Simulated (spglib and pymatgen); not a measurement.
EuTl₂Pd in Cmcm

Space group Cmcm (No. 63); a = 4.4323 Å, b = 11.0489 Å, c = 8.2159 Å, α = 90.00°, β = 90.00°, γ = 90.00°

```json
[
 {"atom": "Eu", "site": "4c", "symmetry": "m2m", "x": "0.0000", "y": "0.4342", "z": "0.2500"},
 {"atom": "Tl", "site": "8f", "symmetry": "m..", "x": "0.0000", "y": "0.1441", "z": "0.0504"},
 {"atom": "Pd", "site": "4c", "symmetry": "m2m", "x": "0.0000", "y": "0.7194", "z": "0.2500"}
]
```

Task: How many optical modes are there at Γ, of which symmetry, and which show in IR and Raman spectra?

Result: Point group mmm, 8 atoms in the primitive cell, 24 modes. Γ = 4Ag + 3B1g + B2g + 4B3g + Au + 4B1u + 4B2u + 3B3u. Acoustic: B1u + B2u + B3u. IR active: 3B1u + 3B2u + 2B3u. Raman active: 4Ag + 3B1g + B2g + 4B3g. Silent: Au. (Labels as in phonopy's character tables, standard setting.)

Structure: Materials Project mp-3891, relaxed with DFT. Worked out with spglib and pymatgen to 0.01 Å.
